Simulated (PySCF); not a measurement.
Gas-phase reaction: CH2NH + 5 HCN → 3 N2 + 2 C3H4 (allene)

Computed with PySCF and rigid-rotor harmonic-oscillator thermochemistry at 1 bar. † marks an energy on the PBE0/def2-TZVP geometry and frequencies; other levels use their own. MP2 and CCSD(T) freeze the core. 6-31G* has spherical d functions here. All species are closed-shell singlets. B3LYP is the form with VWN-RPA correlation. CH2NH: computed as isolated molecules; such fragments, hydroxides, amides, oligomers or adducts are transient or little studied in the gas. MP2 isn't extrapolated to the basis-set limit. CCSD(T) isn't extrapolated to the basis-set limit.

```
level                ΔH°(298 K), kJ
-------------------  --------------
B3LYP/6-31G*                   -380
B3LYP/def2-TZVP†                  ?
CCSD(T)/def2-SVP†                 ?
CCSD(T)/def2-TZVPP†            -359
HF/6-31G*                      -387
MP2/def2-TZVPP†                -337
PBE/def2-SVP                      ?
PBE0/def2-SVP†                    ?
PBE0/def2-TZVP                 -415
LDA/def2-TZVP†                 -434
```

Some entries are withheld; supply them.


- B3LYP/def2-TZVP†, ΔH°(298 K), kJ: -369
- CCSD(T)/def2-SVP†, ΔH°(298 K), kJ: -368
- PBE/def2-SVP, ΔH°(298 K), kJ: -409
- PBE0/def2-SVP†, ΔH°(298 K), kJ: -423
